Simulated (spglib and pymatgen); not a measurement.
```cif
data_Ca4Cu4O8
_chemical_formula_sum 'Ca4 Cu4 O8'
_space_group_name_H-M_alt 'P21212'
_space_group_IT_number 18
_space_group_name_Hall 'P 2 2ab'
_cell_length_a 5.46027
_cell_length_b 11.13507
_cell_length_c 3.20286
_cell_angle_alpha 90.000
_cell_angle_beta 90.000
_cell_angle_gamma 90.000
loop_
_space_group_symop_operation_xyz
  'x, y, z'
  '-x, -y, z'
  'x+1/2, -y+1/2, -z'
  '-x+1/2, y+1/2, -z'
loop_
_atom_site_label
_atom_site_type_symbol
_atom_site_symmetry_multiplicity
_atom_site_Wyckoff_symbol
_atom_site_fract_x
_atom_site_fract_y
_atom_site_fract_z
_atom_site_occupancy
Ca1 Ca 4 c 0.02444 0.13729 0.50463 1
Cu1 Cu 4 c 0.51501 0.12188 0.00707 1
O1 O 4 c 0.27330 0.25431 0.00099 1
O2 O 4 c 0.24351 0.00610 0.01555 1
```

Q: Compute the powder pattern for Mo Kα radiation (λ = 0.71073 Å).

A: Simulated powder pattern, Mo Kα, λ = 0.71073 Å (kinematic, ideal powder, no thermal factors, no anomalous dispersion; the 30 strongest lines at most, above 1 %, up to 2θ = 45°):

| 2θ (°) | d (Å) | I/Imax (%) | hkl |
|---|---|---|---|
| 8.31 | 4.903 | 16 | (110) |
| 12.74 | 3.203 | 26 | (001) |
| 14.67 | 2.784 | 27 | (040) |
| 14.96 | 2.730 | 26 | (200) |
| 15.23 | 2.681 | 100 | (111) |
| 18.45 | 2.216 | 68 | (131) |
| 19.85 | 2.062 | 6.1 | (150) |
| 21.01 | 1.949 | 65 | (240) |
| 23.65 | 1.734 | 24 | (151) |
| 24.65 | 1.665 | 15 | (241) |
| 25.64 | 1.601 | 18 | (002) |
| 26.22 | 1.567 | 19 | (311) |
| 27.00 | 1.522 | 6.3 | (321)+(112) |
| 28.26 | 1.456 | 15 | (331) |
| 29.58 | 1.392 | 9.6 | (080) |
| 29.67 | 1.388 | 7.8 | (042) |
| 29.82 | 1.381 | 7.6 | (202) |
| 29.88 | 1.379 | 15 | (171) |
| 30.18 | 1.365 | 8.2 | (400) |
| 31.98 | 1.290 | 7.2 | (351) |
| 33.31 | 1.240 | 4.4 | (280) |
| 33.38 | 1.237 | 26 | (242) |
| 33.71 | 1.226 | 4.0 | (440) |
| 36.93 | 1.122 | 6.2 | (371) |
| 39.54 | 1.051 | 6.4 | (082) |
| 39.83 | 1.043 | 4.5 | (113) |
| 40.01 | 1.039 | 5.6 | (402) |
| 41.27 | 1.008 | 4.5 | (133) |
| 42.50 | 0.980 | 4.3 | (282)+(550) |
| 42.77 | 0.975 | 6.0 | (480)+(391) |

The structure is the DFT-relaxed one (GGA, GGA+U or r2SCAN) of Materials Project entry mp-554775. (spglib and pymatgen; tolerance 0.01 Å.)
